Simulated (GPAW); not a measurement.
# Si/Mo(110): work function by functional and basis, part 3 of 3

How far do functional and basis move the work function of Si/Mo(110)?

GPAW 26.7.0; GPAW, PAW setups; slab in vacuum, relaxation (the session's first sound run).

So far, upper work function (eV): step 2 (relaxing the atoms, PBE, GPAW) 5.22; step 5 (OptPBE vdW: xc = "optPBE-vdW", GPAW, PAW setups, GPAW) 5.37; step 6 (self-consistent run: xc = "vdW-DF2", GPAW, PAW setups, GPAW) 5.42; step 7 (self-consistent run: xc = "revPBE") 5.15; step 8 (self-consistent run: xc = "RPBE") 5.15.

## 9. Real-space grid: mode = "fd" (continued)

The electrostatic potential energy of an electron (without an applied field's), less the Fermi level, planar mean oscillates, so the rows of the table below give means over windows of 2.23 Å about each position, cut where the curve ends. Its maxima inside the range that stand out by 2 % of the span (Å: eV): 9.1: -2.10, 11.3: -2.17, 13.6: -2.06, 15.8: -2.43. Its minima: 8.0: -28.1, 10.3: -28.5, 12.5: -28.5, 14.7: -28.4, 16.8: -18.6.

Table of electrostatic potential energy of an electron (without an applied field's), less the Fermi level, planar mean by z; means over each step:

z (Å), electrostatic potential energy of an electron (without an applied field's), less the Fermi level, planar mean (eV) and a bar from the least value:
```
     1.11        4.6 #############################
     3.34        4.6 #############################
     5.57        4.1 ############################
     7.80      -12.8 #
    10.03      -13.6 
    12.26      -13.5 
    14.49      -13.5 
    16.72       -8.2 ########
    18.95        4.7 #############################
    21.18        5.2 ##############################
    23.41        5.2 ##############################
```

The upper face's work function is 5.220 eV, against 5.221 eV in the first plane-wave PBE run at this geometry.

## 10. Atomic orbitals: mode = "lcao"

Atom-centred orbitals end a few angstrom from the surface, which tests how much the density's tail matters.

run.py reads:

```python
import json
import numpy as np
from ase import Atoms
from gpaw import GPAW

slab = Atoms(
    ['Mo', 'Mo', 'Mo', 'Mo', 'Si'],
    positions=[
        [0.00000, 0.00000, 8.00000],
        [2.22739, -0.00000, 10.22739],
        [0.00000, 0.00000, 12.45923],
        [2.22739, -0.00000, 14.69055],
        [0.00000, -0.00000, 16.78319]],
    cell=[[2.22739, -1.575, 0.0], [2.22739, 1.575, 0.0], [0.0, 0.0, 24.97599]],
    pbc=[True, True, False])

slab.calc = GPAW(mode='lcao', basis='dzp', h=0.18, xc='PBE', kpts={'size': (12, 12, 1), 'gamma': True},
                 occupations={'name': 'fermi-dirac', 'width': 0.1}, nbands='120%',
                 convergence={'density': 1e-05}, maxiter=200,
                 poissonsolver={'dipolelayer': 'xy'},
                 symmetry={'tolerance': 1e-3}, txt='slab.txt')
result = {}
energy = slab.get_potential_energy()
fermi = slab.calc.get_fermi_level()
v = slab.calc.get_electrostatic_potential().mean((0, 1)) - fermi
n = slab.calc.get_pseudo_density().mean((0, 1))
L = slab.cell[2, 2]
z = np.arange(len(v)) * L / len(v)
low, high = slab.positions[:, 2].min(), slab.positions[:, 2].max()
below, above = np.interp([low - 5.8, high + 5.8], z, v)
slopes = [np.interp(x, z, np.gradient(v, z)) for x in (low - 5.8, high + 5.8)]
eps = np.array([[slab.calc.get_eigenvalues(k, s) for k in range(len(slab.calc.get_ibz_k_points()))]
                for s in range(slab.calc.get_number_of_spins())]) - fermi
top, bottom = eps[eps < 0].max(), eps[eps > 0].min()
dipole = slab.get_dipole_moment()[2]
print(f'energy {energy:.4f} eV, Fermi level {fermi:.4f} eV, dipole {dipole:.5f} e A')
print(f'potential 5.8 A off the faces, from the Fermi level: lower {below:.4f} eV, upper {above:.4f} eV')
print(f'slope of the potential there: lower {slopes[0]:.5f}, upper {slopes[1]:.5f} eV/A')
print(f'nearest levels on the mesh: {top:.4f} and {bottom:.4f} eV')
print('magnetic moment', round(slab.get_magnetic_moment(), 3))
result.update(energy=energy, fermi=fermi, dipole=dipole, below=below, above=above, slopes=slopes, edges=[top, bottom],
              z=z.tolist(), v=v.tolist(), n=n.tolist(), positions=slab.positions.tolist(),
              forces=slab.get_forces(apply_constraint=False).tolist(), moments=slab.get_magnetic_moments().tolist())
json.dump(result, open('result.json', 'w'))
```

Launch:

```
$ OMP_NUM_THREADS=1 OPENBLAS_NUM_THREADS=1 python run.py
```

What it wrote:

```text
energy -46.1879 eV, Fermi level -4.9100 eV, dipole -0.02158 e A
potential 5.8 A off the faces, from the Fermi level: lower 4.6316 eV, upper 5.1883 eV
slope of the potential there: lower -0.00004, upper 0.00000 eV/A
nearest levels on the mesh: -0.0088 and 0.0049 eV
magnetic moment 0.0
```

Run time: 76 min. Hardware: 1 thread of Arm Neoverse V1, shared host; peak memory 0.52 GiB.

Numbers from this step:

```
dipole along the normal                    : -0.02158 e·Å
levels nearest the Fermi level on the mesh : -0.008764, 0.004862 eV from the Fermi level
upper work function                        : 5.188 eV
lower work function                        : 4.632 eV
```

The upper face's work function is 5.188 eV, against 5.221 eV in the first plane-wave PBE run at this geometry.

## 11. Cost and result by level

Times are for 1 thread of Arm Neoverse V1, shared host. The series side by side:

```
no.         run  upper work function (eV)  lower work function (eV)     time  memory (GiB)
  1          pw                     5.221                     4.635  5.1 min          0.33
  2         LDA                     5.387                     4.930  5.1 min          0.33
  3  optPBE vdW                     5.365                     4.811  5.7 min          0.45
  4     vdW DF2                     5.420                     4.914  5.9 min          0.45
  5      revPBE                     5.151                     4.508  4.8 min          0.33
  6        RPBE                     5.152                     4.487  5.2 min          0.33
  7          fd                     5.220                     4.635   32 min           2.0
  8        lcao                     5.188                     4.632   76 min          0.52
```

## 12. Side by side

Results and costs are gathered.

This step: comparison of work functions, dipole and cost (GPAW 26.7.0).

Ladder, by row:

```
      step  code  work function, upper (eV)  work function, lower (eV)  dipole (e Å)  wall time (s)  peak memory (GiB)  threads
        pw  GPAW                      5.221                      4.635      -0.02266          303.6               0.33        1
       LDA  GPAW                      5.387                       4.93      -0.01768          308.4               0.33        1
optPBE-vdW  GPAW                      5.365                      4.811      -0.02143          341.1               0.45        1
   vdW-DF2  GPAW                       5.42                      4.914      -0.01958          356.9               0.45        1
    revPBE  GPAW                      5.151                      4.508      -0.02489          289.8               0.33        1
      RPBE  GPAW                      5.152                      4.487      -0.02572          312.2               0.33        1
        fd  GPAW                       5.22                      4.635      -0.02267           1926               2.02        1
      lcao  GPAW                      5.188                      4.632      -0.02158           4587               0.52        1
```

## 13. Outcome

- work function, upper and lower face: 5.221 and 4.635 eV
- dipole along the normal: -0.0227 e Å

**Reading.** With plane waves and PBE the work function is 5.22 eV on the upper face and 4.64 eV on the lower. The two faces differ by 0.59 eV, the step that the slab's dipole makes (e p/(ε0 A) gives 0.58 eV), so the dipole layer is needed. Over the sound runs of the table the upper face's work function spans 5.151 (revPBE) to 5.420 eV (vdW-DF2). The cell of 7.02 Å² holds one Si, started on one chosen site; other sites and coverages weren't tried. The in-plane lattice was kept as typed, which isn't the functional's own and leaves some strain; spin-orbit coupling and temperature are left out.

[Logs are printed without paths, hosts, clocks, repeated set-up lines and the standing remarks that a program may print on its own settings, such as how far it seeks lower states.]

[Hosts, paths, dates, database ids (printed as entryN), source tags and the programs' standing remarks are cut or masked in the printed files.]
